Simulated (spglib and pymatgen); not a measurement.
## Gd$_{2}$AlGe$_{6}$ in C2/m

Space group C2/m (No. 12); a = 8.3861 Å, b = 8.6480 Å, c = 10.5772 Å, α = γ = 90.00°, β = 101.63°

```csv
atom,site,symmetry,x,y,z
Gd,8j,1,0.0861,0.2481,0.3385
Al,4i,m,0.3000,0.5000,0.1974
Ge,4i,m,0.1471,0.0000,0.5607
Ge,4i,m,0.3613,0.0000,0.4149
Ge,8j,1,0.2800,0.2145,0.1174
Ge,4i,m,0.0692,0.0000,0.1174
Ge,4i,m,0.4906,0.0000,0.1177
```

Generate every atomic position in the conventional cell.

36 atoms, in fractional coordinates:

```json
[
 {"atom": "Gd", "x": "0.0861", "y": "0.2481", "z": "0.3385"},
 {"atom": "Gd", "x": "0.0861", "y": "0.7519", "z": "0.3385"},
 {"atom": "Gd", "x": "0.4139", "y": "0.2519", "z": "0.6615"},
 {"atom": "Gd", "x": "0.4139", "y": "0.7481", "z": "0.6615"},
 {"atom": "Gd", "x": "0.5861", "y": "0.2519", "z": "0.3385"},
 {"atom": "Gd", "x": "0.5861", "y": "0.7481", "z": "0.3385"},
 {"atom": "Gd", "x": "0.9139", "y": "0.2481", "z": "0.6615"},
 {"atom": "Gd", "x": "0.9139", "y": "0.7519", "z": "0.6615"},
 {"atom": "Al", "x": "0.2000", "y": "0.0000", "z": "0.8026"},
 {"atom": "Al", "x": "0.3000", "y": "0.5000", "z": "0.1974"},
 {"atom": "Al", "x": "0.7000", "y": "0.5000", "z": "0.8026"},
 {"atom": "Al", "x": "0.8000", "y": "0.0000", "z": "0.1974"},
 {"atom": "Ge", "x": "0.1471", "y": "0.0000", "z": "0.5607"},
 {"atom": "Ge", "x": "0.3529", "y": "0.5000", "z": "0.4393"},
 {"atom": "Ge", "x": "0.6471", "y": "0.5000", "z": "0.5607"},
 {"atom": "Ge", "x": "0.8529", "y": "0.0000", "z": "0.4393"},
 {"atom": "Ge", "x": "0.1387", "y": "0.5000", "z": "0.5851"},
 {"atom": "Ge", "x": "0.3613", "y": "0.0000", "z": "0.4149"},
 {"atom": "Ge", "x": "0.6387", "y": "0.0000", "z": "0.5851"},
 {"atom": "Ge", "x": "0.8613", "y": "0.5000", "z": "0.4149"},
 {"atom": "Ge", "x": "0.2200", "y": "0.2855", "z": "0.8826"},
 {"atom": "Ge", "x": "0.2200", "y": "0.7145", "z": "0.8826"},
 {"atom": "Ge", "x": "0.2800", "y": "0.2145", "z": "0.1174"},
 {"atom": "Ge", "x": "0.2800", "y": "0.7855", "z": "0.1174"},
 {"atom": "Ge", "x": "0.7200", "y": "0.2145", "z": "0.8826"},
 {"atom": "Ge", "x": "0.7200", "y": "0.7855", "z": "0.8826"},
 {"atom": "Ge", "x": "0.7800", "y": "0.2855", "z": "0.1174"},
 {"atom": "Ge", "x": "0.7800", "y": "0.7145", "z": "0.1174"},
 {"atom": "Ge", "x": "0.0692", "y": "0.0000", "z": "0.1174"},
 {"atom": "Ge", "x": "0.4308", "y": "0.5000", "z": "0.8826"},
 {"atom": "Ge", "x": "0.5692", "y": "0.5000", "z": "0.1174"},
 {"atom": "Ge", "x": "0.9308", "y": "0.0000", "z": "0.8826"},
 {"atom": "Ge", "x": "0.0094", "y": "0.5000", "z": "0.8823"},
 {"atom": "Ge", "x": "0.4906", "y": "0.0000", "z": "0.1177"},
 {"atom": "Ge", "x": "0.5094", "y": "0.0000", "z": "0.8823"},
 {"atom": "Ge", "x": "0.9906", "y": "0.5000", "z": "0.1177"}
]
```

The structure is the DFT-relaxed one (GGA, GGA+U or r2SCAN) of Materials Project entry mp-1190055. By spglib and pymatgen, symprec 0.01 Å.
